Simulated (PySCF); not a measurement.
C₄H₅BO₂, SMILES C=CB1OCC1=O. Atoms are numbered in the order given.

```xyz
12

C     -0.5176     2.5566     0.0000
C      0.6076     1.8016     0.0000
B      0.4807     0.2707     0.0000
O      1.4693    -0.6959     0.0000
C      0.5553    -1.8463     0.0000
C     -0.6743    -0.8821     0.0000
O     -1.8674    -1.0836     0.0000
H     -1.5150     2.0831     0.0000
H     -0.4971     3.6600     0.0000
H      1.5928     2.3024     0.0000
H      0.6872    -2.4711    -0.9096
H      0.6872    -2.4711     0.9096
```

Coordinates come from a PBE-D3(BJ)/def2-SVP optimisation. The structure was generated by enumeration, and PubChem lists no compound with its InChIKey, so it may never have been made. One conformer was computed; it need not be the lowest.

Method: PySCF with B3LYP/def2-TZVP.

ESP charges are fitted to the potential on shells at 1.4 to 2.0 van der Waals radii. Atomic charges (e):

| atom | meta-Löwdin | ESP fit | Mulliken |
|---|---|---|---|
| C1 | -0.16 | -0.24 | -0.18 |
| C2 | -0.21 | -0.37 | -0.18 |
| B3 | 0.25 | 0.43 | 0.20 |
| O4 | -0.37 | -0.37 | -0.30 |
| C5 | -0.04 | -0.12 | 0.02 |
| C6 | 0.28 | 0.39 | 0.09 |
| O7 | -0.36 | -0.45 | -0.26 |
| H8 | 0.13 | 0.13 | 0.15 |
| H9 | 0.12 | 0.17 | 0.13 |
| H10 | 0.12 | 0.18 | 0.11 |
| H11 | 0.12 | 0.12 | 0.11 |
| H12 | 0.12 | 0.12 | 0.11 |

Computed Mayer and Wiberg (Löwdin basis) orders of the bonds:
```csv
bond,Mayer,Wiberg
C1–C2,1.81,2.05
C2–B3,1.10,1.26
B3–O4,1.29,1.79
O4–C5,0.92,1.25
B3–C6,0.95,1.01
C5–C6,0.90,1.10
C6–O7,2.06,2.73
C1–H8,0.95,0.88
C1–H9,0.96,0.90
C2–H10,0.95,0.81
C5–H11,0.93,0.89
C5–H12,0.93,0.89
```
